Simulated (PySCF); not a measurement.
Gas-phase reaction: GeH₂F₂ + HF ⇌ GeHF₃ + 2 H

Computed with PySCF (xtb for GFN2) and rigid-rotor harmonic-oscillator thermochemistry at 1 bar. † marks an energy on the PBE0/def2-TZVP geometry and frequencies; other levels use their own. MP2 freezes the core. 6-31G* has spherical d functions here. Open shells (unrestricted): H (multiplicity 2); the rest are closed-shell singlets. GFN2 has no spin-polarisation term. Ge: all electrons, no relativistic terms. GeH₂F₂, GeHF₃: computed as isolated molecules; such fragments, hydroxides, amides, oligomers or adducts are transient or little studied in the gas. MP2 isn't extrapolated to the basis-set limit; its ΔH°(298 K) is 319.0 kJ in def2-SVP and 346.4 kJ in def2-TZVPP. The harmonic model lacks anharmonicity and excited electronic states, which grow with temperature; levels with a mode under 35 cm⁻¹ are left out.

ΔH° and ΔS° at 298 K: BLYP/def2-TZVP† 367 kJ, 73 J/K; GFN2-xTB 431 kJ, 79 J/K; HF/6-31G* 238 kJ, 72 J/K; MP2/def2-TZVPP† 346 kJ, 73 J/K; PBE0/def2-TZVP 355 kJ, 73 J/K; LDA/def2-TZVP† 391 kJ, 73 J/K.

Question: With the heat capacities included, give log10 K (1 bar) at 600, 800, 1400, 2000, 2500 K from BLYP/def2-TZVP†, GFN2-xTB, HF/6-31G*, MP2/def2-TZVPP†, PBE0/def2-TZVP, LDA/def2-TZVP†.

Answer: 
```
T (K)  BLYP/def2-TZVP†  GFN2-xTB  HF/6-31G*  MP2/def2-TZVPP†  PBE0/def2-TZVP  LDA/def2-TZVP†
-----  ---------------  --------  ---------  ---------------  --------------  --------------
600              -27.9     -33.1      -16.7            -26.1           -26.9           -29.9
800              -19.7     -23.6      -11.4            -18.4           -19.0           -21.3
1400              -9.1     -11.1       -4.3             -8.3            -8.6            -9.9
2000              -4.7      -6.0       -1.3             -4.1            -4.4            -5.3
2500              -2.6      -3.6        0.1             -2.2            -2.4            -3.1
```
